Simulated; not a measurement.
Calculation: frozen-core CCSD(T)/cc-pVTZ // PBE-D3(BJ)/def2-TZVP. The geometry is that of the parent before the electron was removed.

Input for the program:
```yaml
crystal:
  periodic: [false, false, false]
  atoms:
    - { symbol: C, position_ang: [1.171946, -0.155269, 0.299843] }
    - { symbol: C, position_ang: [0.133719, 0.350777, -0.380973] }
    - { symbol: C, position_ang: [-1.244286, -0.058932, -0.065165] }
    - { symbol: O, position_ang: [-2.236972, 0.355369, -0.63777] }
    - { symbol: H, position_ang: [2.203547, 0.12833, 0.089564] }
    - { symbol: H, position_ang: [1.009706, -0.881405, 1.101464] }
    - { symbol: H, position_ang: [0.258784, 1.077763, -1.187473] }
    - { symbol: H, position_ang: [-1.323522, -0.806174, 0.76907] }
basis:
  gaussian: { orbitals: cc-pVTZ }
correlation:
  method: ccsd_t
total_charge: 1
magnetization:
  spin_polarized: true
  initial_magnetization: 1
```

Output:

```
Functional definition: HF
1018 factors; integrals over basis functions are off by at most 1.1e-3 eV
mean field evaluation 1: about -5177.8747 eV, gradient 3.1e1 eV
mean field evaluation 2: about -5177.8788 eV, gradient 3.1e1 eV
mean field evaluation 4: about -5183.2849 eV, gradient 5.6e0 eV
mean field evaluation 8: about -5184.2501 eV, gradient 3.8e-1 eV
mean field evaluation 16: about -5184.2645 eV, gradient 8.7e-6 eV
mean field evaluation 32: about -5184.2589 eV, gradient 1.2e-1 eV
mean field evaluation 64: about -5183.4993 eV, gradient 1.7e0 eV
mean field evaluation 96: about -5183.5569 eV, gradient 4.1e-2 eV
mean field evaluation 128: about -5179.9248 eV, gradient 1.3e1 eV
mean field evaluation 160: about -5180.7716 eV, gradient 1.7e1 eV
mean field evaluation 192: about -5181.4992 eV, gradient 2.9e-1 eV
mean field -5184.26453841 eV, -190.5182077657 hartree, gradient 2.5e-6 eV, S^2 0.847353; 7 other end points of the search recorded, 0 dependent functions left out
determinant -5184.26453841 eV, -190.5182077657 hartree, with singles and doubles -5202.85809943 eV, -191.2015085303 hartree
determinant -5183.55700269 eV, -190.4922063077 hartree, with singles and doubles -5201.97003543 eV, -191.1688727801 hartree
determinant -5181.50156704 eV, -190.4166704408 hartree, with singles and doubles -5199.18815329 eV, -191.0666404971 hartree
4 core orbitals not correlated
reference -5184.26453841 eV, -190.5182077657 hartree; 11, 10 occupied and 161, 162 virtual orbitals, 1018 factors
second order -17.25608376 eV of doubles, -0.00000000 eV of singles
cycle   1  -18.36832420 eV  change    -1.7e0 eV  update   2.6e-2
cycle   2  -18.41826293 eV  change   -5.0e-2 eV  update   6.9e-3
cycle   3  -18.41739873 eV  change    8.6e-4 eV  update   3.6e-3
cycle   4  -18.42231901 eV  change   -4.9e-3 eV  update   2.4e-3
cycle   5  -18.42674939 eV  change   -4.4e-3 eV  update   1.3e-3
cycle   6  -18.42841728 eV  change   -1.7e-3 eV  update   6.2e-4
cycle   7  -18.42928362 eV  change   -8.7e-4 eV  update   2.1e-4
cycle   8  -18.42945909 eV  change   -1.8e-4 eV  update   1.1e-4
cycle   9  -18.42946665 eV  change   -7.6e-6 eV  update   4.7e-5
cycle  10  -18.42946813 eV  change   -1.5e-6 eV  update   2.2e-5
perturbative correction -0.85729624 eV, -0.0315050559 hartree
Total energy: -5203.55130278 eV, -191.2269832835 hartree
```

Cost: around 6 core-minutes (rough).
